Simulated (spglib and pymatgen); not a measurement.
Space group I4/mmm (No. 139); a = b = 3.6974 Å, c = 9.5406 Å, α = β = γ = 90.00°

```tsv
atom	site	symmetry	x	y	z
Hf	2a	4/mmm	0.0000	0.0000	0.0000
Co	4d	-4m2	0.0000	0.5000	0.2500
Si	4e	4mm	0.0000	0.0000	0.3784
```

**Question.** How many optical modes are there at Γ, of which symmetry, and which show in IR and Raman spectra?

**Answer.** Point group 4/mmm, 5 atoms in the primitive cell, 15 modes. Γ = A1g + B1g + 2Eg + 3A2u + 3Eu. Acoustic: A2u + Eu. IR active: 2A2u + 2Eu. Raman active: A1g + B1g + 2Eg. Silent: none. (Labels as in phonopy's character tables, standard setting.)

The structure is the DFT-relaxed one (GGA, GGA+U or r2SCAN) of Materials Project entry mp-571367. Analysis: spglib and pymatgen, 0.01 Å.
